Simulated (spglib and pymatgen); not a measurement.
**Sr2MgMoO6 in I4/m**

Space group I4/m (No. 87); a = 5.6395 Å, b = 5.6395 Å, c = 8.0397 Å, α = 90.00°, β = 90.00°, γ = 90.00°

```
atom  site  symmetry       x       y       z
----  ----  --------  ------  ------  ------
Sr      4d      -4..  0.0000  0.5000  0.2500
Mg      2b     4/m..  0.0000  0.0000  0.5000
Mo      2a     4/m..  0.0000  0.0000  0.0000
O       4e       4..  0.0000  0.0000  0.2418
O       8h       m..  0.2738  0.2088  0.0000
```

In the conventional cell, repeated periodically, the Mg atom at (0.0000, 0.0000, 0.5000) of the first cell is replaced by Sc; no atom relaxes.

### Question
Which space group has the crystal after this change?

### Answer
Tetragonal, point group 4/m (order 8, from 8), Pearson symbol tP20. Sites in one of the equivalent settings:

Space group P4/m (No. 83); a = 5.6395 Å, b = 5.6395 Å, c = 8.0397 Å, α = 90.00°, β = 90.00°, γ = 90.00°

```
atom  site  symmetry       x       y       z
----  ----  --------  ------  ------  ------
Sr      4i       2..  0.0000  0.5000  0.2500
Mg      1c     4/m..  0.5000  0.5000  0.0000
Mo      1a     4/m..  0.0000  0.0000  0.0000
O       2h       4..  0.5000  0.5000  0.2582
O       2g       4..  0.0000  0.0000  0.2418
O       4j       m..  0.2738  0.2088  0.0000
Sc      1b     4/m..  0.0000  0.0000  0.5000
Mo      1d     4/m..  0.5000  0.5000  0.5000
O       4k       m..  0.2262  0.2912  0.5000
```

Coordinates from mp-1078539 of the Materials Project (computed, not measured). Analysis: spglib and pymatgen, 0.01 Å.
